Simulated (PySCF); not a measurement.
Gas-phase reaction: 3 SiH2(NH2)2 + 3 c-Si3H6 → 4 trisilylamine + 2 N

Energies from PySCF, thermal terms from the rigid-rotor harmonic-oscillator model, ideal gas at 1 bar. † marks an energy on the PBE0/def2-TZVP geometry and frequencies; other levels use their own. MP2 freezes the core. 6-31G* has spherical d functions here. Open shells (unrestricted): N (multiplicity 4); the rest are closed-shell singlets. B3LYP is the form with VWN-RPA correlation. No R ln 2 is added for the mirror-image form of SiH2(NH2)2. SiH2(NH2)2, c-Si3H6: computed as isolated molecules; such fragments, hydroxides, amides, oligomers or adducts are transient or little studied in the gas. MP2 isn't extrapolated to the basis-set limit; its ΔH°(298 K) is 136.3 kJ in def2-SVP and 224.2 kJ in def2-TZVPP. The harmonic model lacks anharmonicity and excited electronic states, which grow with temperature; levels with a mode under 35 cm⁻¹ are left out. Internal rotation in SiH2(NH2)2, trisilylamine is treated as a harmonic vibration of one conformer, which makes the entropy rough.

ΔH° and ΔS° at 298 K: B3LYP/6-31G* 293 kJ, 3 J/K; B3LYP/def2-TZVP† 321 kJ, -19 J/K; BLYP/def2-TZVP† 400 kJ, -19 J/K; HF/6-31G* -418 kJ, -20 J/K; HF/def2-TZVP† -391 kJ, -19 J/K; MP2/def2-SVP† 136 kJ, -19 J/K.

Q: With the heat capacities included, give log10 K (1 bar) at 1200, 1400, 1600, 1800, 2500 K from B3LYP/6-31G*, B3LYP/def2-TZVP†, BLYP/def2-TZVP†, HF/6-31G*, HF/def2-TZVP†, MP2/def2-SVP†.

A: 
```
T (K)  B3LYP/6-31G*  B3LYP/def2-TZVP†  BLYP/def2-TZVP†  HF/6-31G*  HF/def2-TZVP†  MP2/def2-SVP†
-----  ------------  ----------------  ---------------  ---------  -------------  -------------
1200          -12.6             -15.1            -18.5       17.0           16.0           -7.0
1400          -10.7             -12.9            -15.9       14.5           13.7           -6.0
1600           -9.1             -11.2            -13.8       12.7           12.0           -5.2
1800           -7.9              -9.9            -12.2       11.3           10.8           -4.5
2500           -5.0              -6.8             -8.4        8.4            8.1           -2.9
```
